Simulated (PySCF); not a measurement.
Gas-phase reaction: GaF3 + 2 N2O → GaF + 4 N + 2 FO

Energies from PySCF (xtb for GFN2), thermal terms from the rigid-rotor harmonic-oscillator model, ideal gas at 1 bar. † marks an energy on the PBE0/def2-TZVP geometry and frequencies; other levels use their own. CCSD(T) freezes the core. Open shells (unrestricted): N (multiplicity 4), FO (multiplicity 2, electronic degeneracy 4); the rest are closed-shell singlets. GFN2 has no spin-polarisation term. Spin-orbit splitting is ignored; it lowers the true energy and changes the entropy of FO. B3LYP is the form with VWN-RPA correlation. Ga: all electrons, no relativistic terms. CCSD(T) isn't extrapolated to the basis-set limit; its ΔH°(298 K) is 2419.5 kJ in def2-SVP and 2498.8 kJ in def2-TZVPP. The harmonic model lacks anharmonicity and excited electronic states, which grow with temperature; levels with a mode under 35 cm⁻¹ are left out.

ΔH° and ΔS° at 298 K: B3LYP/def2-TZVP† 2578 kJ, 544 J/K; CCSD(T)/def2-TZVPP† 2499 kJ, 544 J/K; GFN2-xTB 4221 kJ, 526 J/K; HF/def2-TZVP† 1382 kJ, 544 J/K.

Problem. With the heat capacities included, give log10 K (1 bar) at 1000, 1400, 1600, 1800, 2500 K from B3LYP/def2-TZVP†, CCSD(T)/def2-TZVPP†, GFN2-xTB, HF/def2-TZVP†.

Solution. 
```tsv
T (K)	B3LYP/def2-TZVP†	CCSD(T)/def2-TZVPP†	GFN2-xTB	HF/def2-TZVP†
1000	-105.7	-101.5	-192.5	-43.2
1400	-67.0	-64.1	-129.4	-22.4
1600	-55.0	-52.4	-109.7	-15.9
1800	-45.6	-43.3	-94.4	-10.9
2500	-24.6	-22.9	-60.0	0.4
```
